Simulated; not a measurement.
# Relaxation of the atoms of Sc₂NiTe₄ (P1, 7 atoms in the cell) at several settings

```yaml
crystal:
  lattice:
    - [-3.24796, 3.24796, 6.02775]
    - [3.24796, -3.24796, 6.02775]
    - [3.24796, 3.24796, -6.02775]
  atoms:
    - { symbol: Sc, position: [0.50174, 0.50180, 0.99862] }
    - { symbol: Sc, position: [0.25155, 0.74603, 0.49855] }
    - { symbol: Ni, position: [0.00265, 0.00383, 0.00627], spin: 2.0 }
    - { symbol: Te, position: [0.39004, 0.88179, 0.01382] }
    - { symbol: Te, position: [0.87001, 0.37399, 0.98774] }
    - { symbol: Te, position: [0.11717, 0.12959, 0.50468] }
    - { symbol: Te, position: [0.61684, 0.61297, 0.49032] }
```
(The spins are starting values, not results.)

Base: PBE. Its settings: basis.ecutwfc = 420 eV; kpoints.mp_grid.grid = 2 2 3; hamiltonian.xc = pbe; hamiltonian.pseudopotentials = {kind: paw} (the program's default PAW files); magnetization.spin_polarized = true; scf.occupations.method = fermi_dirac; scf.occupations.width = 0.136 eV. Starting volume 36.34 Å³ per atom.

Each line gives the change from the base single point and the result:

- atoms moved at random; relax: default → atoms; relax.f_tol: default → 0.005 eV/Å: pressure -0.99 GPa; relaxation steps 8; free energy against the base single point -68.4 meV/atom.
- atoms moved at random; relax: default → atoms; relax.f_tol: default → 0.1 eV/Å: pressure -1.19 GPa; largest force (vector length) 0.082 eV/Å; relaxation steps 3; free energy against the base single point -67.9 meV/atom.
- relax: default → atoms: pressure -0.99 GPa; largest force (vector length) 0.011 eV/Å; relaxation steps 5; free energy against the base single point -68.4 meV/atom.

The starting cell was generated: these elements placed on a structure prototype, without a prior relaxation; it need not be a known phase or ordering of this composition. Its atoms were displaced at random from the sites of space group no. 82. With one magnetic atom in the cell only a parallel order is possible. In the base run, forces exceed 1 eV/Å. The program's pressure includes its estimate of the finite-basis (Pulay) stress. Without a gap this mesh is coarse (it stands for a supercell whose shortest vector is 15 Å).

Keys are those of the program.
